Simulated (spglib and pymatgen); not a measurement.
Input:

```xyz
10
Lattice="2.6432 1.5260 4.7467 -2.6432 1.5260 4.7467 0.0000 -3.0521 4.7467" Properties=species:S:1:pos:R:3 pbc="T T T"
In     0.0000     0.0000    11.3111
Ni     0.0000     0.0000     0.0233
Ni     0.0000     0.0000     7.2172
Sb     0.0000     0.0000     4.3297
O     -0.8696     1.6423     8.1491
O      1.8571    -0.0680     8.1491
O     -0.9875    -1.5742     8.1491
O      0.7078    -1.3637     5.6958
O     -1.5349     0.0688     5.6958
O      0.8271     1.2948     5.6958
```

Question: Find the space group, the conventional cell and the occupied Wyckoff positions.

Answer: Trigonal, point group 3, Pearson symbol hR10; the primitive cell holds 10 atoms. Sites, in one of the equivalent choices of origin:

Space group R3, hexagonal axes (No. 146); a = b = 5.286 Å, c = 14.240 Å, α = β = 90.00°, γ = 120.00°

| atom | site | symmetry | x | y | z |
|---|---|---|---|---|---|
| In | 3a | 3. | 0.0000 | 0.0000 | 0.2057 |
| Ni | 3a | 3. | 0.0000 | 0.0000 | 0.9984 |
| Ni | 3a | 3. | 0.0000 | 0.0000 | 0.4932 |
| Sb | 3a | 3. | 0.0000 | 0.0000 | 0.6959 |
| O | 9b | 1 | 0.3185 | 0.0105 | 0.0944 |
| O | 9b | 1 | 0.0355 | 0.6516 | 0.2667 |

Structure: Materials Project mp-1078367, relaxed with DFT. (spglib and pymatgen; tolerance 0.01 Å.)
